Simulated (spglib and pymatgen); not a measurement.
Total pair distribution g(r) of the ideal crystal, all pairs weighted alike, broadened by a Gaussian of σ = 0.08 Å:

```
r (Å) | g(r)
      1.8 |  0.00
      1.9 |  0.01
      2.0 | ## 0.28
      2.1 | ################ 2.33
      2.2 | ############################## 4.31
      2.3 | ############ 1.75
      2.4 | # 0.16
      2.5 |  0.01
      2.6 | # 0.17
      2.7 | ####### 0.94
      2.8 | ######### 1.28
      2.9 | ####### 0.96
      3.0 | ############ 1.78
      3.1 | ##################### 3.00
      3.2 | ##################### 3.01
      3.3 | ######## 1.21
      3.4 | # 0.16
      3.5 |  0.01
      3.6 |  0.00
      3.7 |  0.00
      3.8 |  0.00
      3.9 | # 0.09
      4.0 | ##### 0.71
      4.1 | ######### 1.23
      4.2 | #### 0.65
      4.3 | ######## 1.08
      4.4 | ################## 2.53
      4.5 | ################## 2.64
      4.6 | ######## 1.12
      4.7 | ###### 0.89
      4.8 | ######### 1.33
      4.9 | ###### 0.80
      5.0 | ##### 0.74
      5.1 | #### 0.63
      5.2 | #### 0.54
      5.3 | ##### 0.77
      5.4 | #### 0.57
      5.5 | ####### 0.94
      5.6 | ######## 1.16
      5.7 | ###### 0.86
      5.8 | #### 0.56
      5.9 | ##### 0.76
      6.0 | ######## 1.21
```

### Question
Pick the candidate that matches the pair distribution.
A. Ce2B4(IrRh)3, P2/m (No. 10), a = 5.5178 Å, b = 3.1018 Å, c = 9.5513 Å, α = γ = 90.00°, β = 90.01°
B. CeAl2BRu2, P4/mmm (No. 123), a = b = 4.2073 Å, c = 5.5753 Å, α = β = γ = 90.00°
C. LaCe(B2Rh3)2, Pmmm (No. 47), a = 3.1218 Å, b = 5.5310 Å, c = 9.5813 Å, α = β = γ = 90.00°
D. CeB2Ru2Rh, Cmmm (No. 65), a = 5.6203 Å, b = 9.4888 Å, c = 3.0043 Å, α = β = γ = 90.00°

### Answer
D, CeB2Ru2Rh, Cmmm (No. 65), a = 5.6203 Å, b = 9.4888 Å, c = 3.0043 Å, α = β = γ = 90.00°

Other candidates: LaCe(B2Rh3)2, DFT-relaxed, Materials Project mp-1223015; CeAl2BRu2, DFT-relaxed, Materials Project mp-1071272; Ce2B4(IrRh)3, DFT-relaxed, Materials Project mp-1226873.

Coordinates from mp-1226655 of the Materials Project (computed, not measured). Analysis: spglib and pymatgen, 0.01 Å.
